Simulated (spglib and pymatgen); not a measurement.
SnI₄ in Pa-3

Space group Pa-3 (No. 205); a = 12.6159 Å, b = 12.6159 Å, c = 12.6159 Å, α = 90.00°, β = 90.00°, γ = 90.00°

```
atom  site  symmetry       x       y       z
----  ----  --------  ------  ------  ------
Sn      8c       .3.  0.1317  0.1317  0.1317
I       8c       .3.  0.2546  0.2546  0.2546
I      24d         1  0.0041  0.2552  0.0134
```

**Question.** Generate every atomic position in the conventional cell.

**Answer.** 40 atoms, in fractional coordinates:

```csv
atom,x,y,z
Sn,0.1317,0.1317,0.1317
Sn,0.1317,0.3683,0.6317
Sn,0.3683,0.6317,0.1317
Sn,0.3683,0.8683,0.6317
Sn,0.6317,0.1317,0.3683
Sn,0.6317,0.3683,0.8683
Sn,0.8683,0.6317,0.3683
Sn,0.8683,0.8683,0.8683
I,0.2454,0.7454,0.7546
I,0.2454,0.7546,0.2546
I,0.2546,0.2454,0.7546
I,0.2546,0.2546,0.2546
I,0.7454,0.7454,0.7454
I,0.7454,0.7546,0.2454
I,0.7546,0.2454,0.7454
I,0.7546,0.2546,0.2454
I,0.0041,0.2448,0.5134
I,0.0041,0.2552,0.0134
I,0.0134,0.0041,0.2552
I,0.0134,0.4959,0.7552
I,0.2448,0.5134,0.0041
I,0.2448,0.9866,0.5041
I,0.2552,0.0134,0.0041
I,0.2552,0.4866,0.5041
I,0.4866,0.5041,0.2552
I,0.4866,0.9959,0.7552
I,0.4959,0.7448,0.5134
I,0.4959,0.7552,0.0134
I,0.5041,0.2448,0.9866
I,0.5041,0.2552,0.4866
I,0.5134,0.0041,0.2448
I,0.5134,0.4959,0.7448
I,0.7448,0.5134,0.4959
I,0.7448,0.9866,0.9959
I,0.7552,0.0134,0.4959
I,0.7552,0.4866,0.9959
I,0.9866,0.5041,0.2448
I,0.9866,0.9959,0.7448
I,0.9959,0.7448,0.9866
I,0.9959,0.7552,0.4866
```

Coordinates from mp-23182 of the Materials Project (computed, not measured). Analysis: spglib and pymatgen, 0.01 Å.
